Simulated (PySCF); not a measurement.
Gas-phase reaction: 3 BF2OH + 2 B → 2 BF3 + 3 BO + 3 H

Energies from PySCF (xtb for GFN2), thermal terms from the rigid-rotor harmonic-oscillator model, ideal gas at 1 bar. † marks an energy on the PBE0/def2-TZVP geometry and frequencies; other levels use their own. MP2 freezes the core. 6-31G* has spherical d functions here. Open shells (unrestricted): B (multiplicity 2, electronic degeneracy 6), BO (multiplicity 2), H (multiplicity 2); the rest are closed-shell singlets. GFN2 has no spin-polarisation term. Spin-orbit splitting is ignored; it lowers the true energy and changes the entropy of B. B3LYP is the form with VWN-RPA correlation. BF2OH: computed as isolated molecules; such fragments, hydroxides, amides, oligomers or adducts are transient or little studied in the gas. MP2 isn't extrapolated to the basis-set limit; its ΔH°(298 K) is 388.6 kJ in def2-SVP and 479.1 kJ in def2-TZVPP. The harmonic model lacks anharmonicity and excited electronic states, which grow with temperature; levels with a mode under 35 cm⁻¹ are left out. Internal rotation in BF2OH is treated as a harmonic vibration of one conformer, which makes the entropy rough.

```tsv
level	ΔE electronic, kJ	ΔH°(298 K), kJ	ΔS°(298 K), J/K	ΔG°(1200 K), kJ
B3LYP/6-31G*	564	489	340	68
GFN2-xTB	191	126	337	-288
HF/def2-TZVP†	516	439	339	19
M06-2X/def2-TZVP†	605	528	339	108
MP2/def2-TZVPP†	555	479	339	59
PBE0/def2-TZVP	595	518	339	98
r2SCAN/def2-TZVP†	557	481	339	61
```
ΔH° is lowest at GFN2-xTB and highest at M06-2X/def2-TZVP†. No reference value is set beside these.
